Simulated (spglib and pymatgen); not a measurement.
# Ti8C5: a form to analyse

An unreduced description of a crystal follows.

```yaml
crystal:
  lattice:
    - [5.63551, 1.15724, -2.11165]
    - [-0.93262, 5.95938, 0.77696]
    - [2.98762, 9.19277, 4.11829]
  atoms:
    - { symbol: C, position: [0.46920, 0.53630, 0.33105] }
    - { symbol: C, position: [0.96920, 0.53630, 0.83105] }
    - { symbol: C, position: [0.46920, 0.53630, 0.83105] }
    - { symbol: C, position: [0.96920, 0.53630, 0.33105] }
    - { symbol: C, position: [0.96920, 0.03630, 0.83105] }
    - { symbol: Ti, position: [0.73238, 0.79948, 0.81818] }
    - { symbol: Ti, position: [0.71951, 0.30010, 0.33043] }
    - { symbol: Ti, position: [0.71951, 0.27312, 0.84392] }
    - { symbol: Ti, position: [0.72462, 0.79171, 0.32021] }
    - { symbol: Ti, position: [0.21889, 0.77250, 0.33167] }
    - { symbol: Ti, position: [0.21889, 0.79948, 0.81818] }
    - { symbol: Ti, position: [0.21378, 0.28088, 0.34188] }
    - { symbol: Ti, position: [0.20602, 0.27312, 0.84392] }
```

Problem. Determine the space group and list the independent atoms.

Solution. Trigonal, point group -3m, Pearson symbol hR13; the primitive cell holds 13 atoms. Sites, in one of the equivalent choices of origin:

Space group R-3m, hexagonal axes (No. 166); a = 6.1284 Å, b = 6.1284 Å, c = 14.8397 Å, α = 90.00°, β = 90.00°, γ = 120.00°

```json
[
 {"atom": "Ti", "site": "18h", "symmetry": ".m", "x": "0.1622", "y": "0.3243", "z": "0.0875"},
 {"atom": "Ti", "site": "6c", "symmetry": "3m", "x": "0.0000", "y": "0.0000", "z": "0.2446"},
 {"atom": "C", "site": "9d", "symmetry": ".2/m", "x": "0.5000", "y": "0.5000", "z": "0.5000"},
 {"atom": "C", "site": "3b", "symmetry": "-3m", "x": "0.0000", "y": "0.0000", "z": "0.5000"},
 {"atom": "C", "site": "3a", "symmetry": "-3m", "x": "0.0000", "y": "0.0000", "z": "0.0000"}
]
```

Structure: Materials Project mp-27919, relaxed with DFT. (spglib and pymatgen; tolerance 0.01 Å.)
